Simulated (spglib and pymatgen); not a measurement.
Space group P4/mmm (No. 123); a = 3.5658 Å, b = 3.5658 Å, c = 5.0156 Å, α = 90.00°, β = 90.00°, γ = 90.00°

```json
[
 {"atom": "Ce", "site": "1d", "symmetry": "4/mmm", "x": "0.5000", "y": "0.5000", "z": "0.5000"},
 {"atom": "Gd", "site": "1a", "symmetry": "4/mmm", "x": "0.0000", "y": "0.0000", "z": "0.0000"},
 {"atom": "N", "site": "1b", "symmetry": "4/mmm", "x": "0.0000", "y": "0.0000", "z": "0.5000"},
 {"atom": "N", "site": "1c", "symmetry": "4/mmm", "x": "0.5000", "y": "0.5000", "z": "0.0000"}
]
```

Q: Which lines does a powder of this crystal give with Cu Kα radiation (λ = 1.54184 Å)?

A: Simulated powder pattern, Cu Kα, λ = 1.54184 Å (kinematic, ideal powder, no thermal factors, no anomalous dispersion; the 30 strongest lines at most, above 1 %, up to 2θ = 90°):

| 2θ (°) | d (Å) | I/Imax (%) | hkl |
|---|---|---|---|
| 30.77 | 2.906 | 100 | (101) |
| 35.61 | 2.521 | 50 | (110) |
| 35.81 | 2.508 | 25 | (002) |
| 51.24 | 1.783 | 17 | (200) |
| 51.39 | 1.778 | 34 | (112) |
| 60.97 | 1.520 | 30 | (211) |
| 61.23 | 1.514 | 15 | (103) |
| 64.08 | 1.453 | 17 | (202) |
| 75.40 | 1.261 | 5.3 | (220) |
| 75.88 | 1.254 | 2.6 | (004) |
| 83.60 | 1.157 | 6.4 | (301) |
| 83.84 | 1.154 | 13 | (213) |
| 86.26 | 1.128 | 7.7 | (310) |
| 86.38 | 1.126 | 7.7 | (222) |
| 86.73 | 1.123 | 7.6 | (114) |

Structure: Materials Project mp-1226544, relaxed with DFT. (spglib and pymatgen; tolerance 0.01 Å.)
